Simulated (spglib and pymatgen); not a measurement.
# SnF2 structure problem

Space group P4₁2₁2 (No. 92); a = 5.0408 Å, b = 5.0408 Å, c = 8.4347 Å, α = 90.00°, β = 90.00°, γ = 90.00°

```json
[
 {"atom": "Sn", "site": "4a", "symmetry": "..2", "x": "0.0109", "y": "0.0109", "z": "0.5000"},
 {"atom": "F", "site": "8b", "symmetry": "1", "x": "0.1360", "y": "0.2666", "z": "0.1632"}
]
```

Task: Treat the ions as point charges Sn +2, F -1: what are the Madelung potentials and the lattice sum per formula unit?

Result: Ewald energy -28.76 eV per SnF2 (-2774 kJ/mol). Potentials: Sn (4a) -18.76 V, F (8b) 10.00 V (zero of potential: the cell average). This is the point-charge term alone, without repulsion, polarisation or covalency.

Structure: Materials Project mp-7457, relaxed with DFT. Analysis: spglib and pymatgen, 0.01 Å.
